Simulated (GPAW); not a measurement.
# What relaxation does to the transmission of 10 junctions

A junction put together from bond lengths is quick to compute. How far is its transmission from that of the relaxed structure, and is geometry or basis the larger error?

How it was computed: Relaxation in the dzp basis, within the symmetry of the start (GPAW, PBE, forces under 0.05 eV/Å; an orbital basis tends to overbind), lead ends held. Transmission: GPAW 26.7.0 in a basis of numerical atomic orbitals with PAW setups; lead and junction are solved self-consistently in repeated cells 9 Å or more across, their Hamiltonian and overlap matrices go into Green's functions with semi-infinite leads (ASE), and T is the Landauer transmission at zero bias, at the junction cell's Fermi level, for one spin or as the mean of both where a run is spin-polarised.

The runs side by side:

```
                                  junction  largest move (Å)  T as built, dzp  T relaxed, dzp  T relaxed, sz
Na chain with a Cu atom on top of one atom              1.27           0.0899           0.981          0.974
Na chain with a Ti atom on top of one atom              1.13            0.824           0.978          0.997
        W chain with CO on top of one atom              1.08             4.47            3.65           3.57
          C2 in line between two Ti chains              0.31             2.01           0.236          0.181
          Nb chain with one H atom in line              0.29             4.81           0.789          0.757
         W chain with two Al atoms in line              0.12             2.04            2.37            2.4
         W chain with two Ti atoms in line              0.07             4.08            2.66           2.57
         Ag chain with two C atoms in line              0.06            0.215           0.203          0.233
        Fe chain with two Cu atoms in line              0.05             1.04            1.02           1.01
         Sn chain with two P atoms in line              0.01             2.63            2.66            2.6
```

What this shows: Relaxation raises T in 3 junctions, lowers it in 5 and leaves it within 5 % in 2. The largest change as a ratio is for Na chain with a Cu atom on top of one atom, from 0.0899 to 0.981. Moves over 0.6 Å, in 3 junctions, go beyond an adjustment of bond lengths: chain atoms buckled, a molecule turned or bonds were remade. In 8 of 10 cases the geometry matters more than the step from dzp to the minimal basis. The largest move doesn't predict the size of the change (r = 0.32).

Caveats: The cell length was held, so a junction may stay under tension or compression; the symmetry of the start was kept, and lower structures may exist. An evenly spaced straight chain is an idealisation of an electrode: free chains dimerise or zigzag, and their density of states has sharper edges than a bulk metal's. Only 4 of the runs were spin-polarised; the others may miss a magnetic state. Spin-polarised runs started from parallel moments; another order may lie lower. Spin-orbit coupling is left out, which matters for the heavier atoms here. Junctions whose dzp lead is shut at the Fermi level or whose end layer misses the lead by over 0.25 eV were left out, as were moves over 1.5 Å.

Wall times in the study that this comes from, which may hold more runs than are used here (GPAW), on shared hosts:

| run | level | formula | atoms | k-mesh | basis | transverse mesh | hardware | runs | wall time |
| --- | --- | --- | --- | --- | --- | --- | --- | --- | --- |
| relaxation | PBE, LCAO | Na15Cu; TiW8 | 16 to 18 | 1×1×2 | dzp | – | 1 thread of Intel Xeon Platinum 8488C (Sapphire Rapids) | 2 | 34 to 36 min each |
| transmission | PBE, LCAO | Na15Cu; TiW8 | 16 to 18 | 1×1×2 | dzp; sz(dzp) | 1×1 | 1 thread of Intel Xeon Platinum 8488C (Sapphire Rapids) | 6 | 75 s to 4.7 min each |
| relaxation | PBE, LCAO | Na15Ti; W17CO | 16 to 19 | 1×1×2 | dzp | – | 1 thread of Arm Neoverse N1 | 2 | 1.6 to 1.9 h each |
| transmission | PBE, LCAO | Na15Ti; W17CO | 16 to 19 | 1×1×2 | dzp; sz(dzp) | 1×1 | 1 thread of Arm Neoverse N1 | 6 | 2.9 to 10 min each |
| relaxation | PBE, LCAO | Ti8C; AlW8; Ag7C | 16 to 18 | 1×1×2 | dzp | – | 1 thread of Arm Neoverse V1 | 3 | 7.4 to 21 min each |
| transmission | PBE, LCAO | Ti8C; AlW8; Ag7C | 16 to 18 | 1×1×2 | dzp; sz(dzp) | 1×1 | 1 thread of Arm Neoverse V1 | 9 | 54 s to 5 min each |
| relaxation | PBE, LCAO | Nb16H; Sn6P | 14 to 17 | 1×1×2 | dzp | – | 1 thread of Arm Neoverse V2 | 2 | 2.3 to 14 min each |
| transmission | PBE, LCAO | Nb16H; Sn6P | 14 to 17 | 1×1×2 | dzp; sz(dzp) | 1×1 | 1 thread of Arm Neoverse V2 | 6 | 25 s to 4.4 min each |
| relaxation | PBE, LCAO, spin-polarised | Fe6Cu | 14 | 1×1×3 | dzp | – | 1 thread of Arm Neoverse V1 | 1 | 13 min |
| transmission | PBE, LCAO, spin-polarised | Fe6Cu | 14 | 1×1×3 | dzp; sz(dzp) | 1×1 | 1 thread of Arm Neoverse V1 | 3 | 2.1 to 7.6 min each |

[Logs are printed without paths, hosts, clocks, repeated set-up lines and the standing remarks that a program may print on its own settings, such as how far it seeks lower states.]
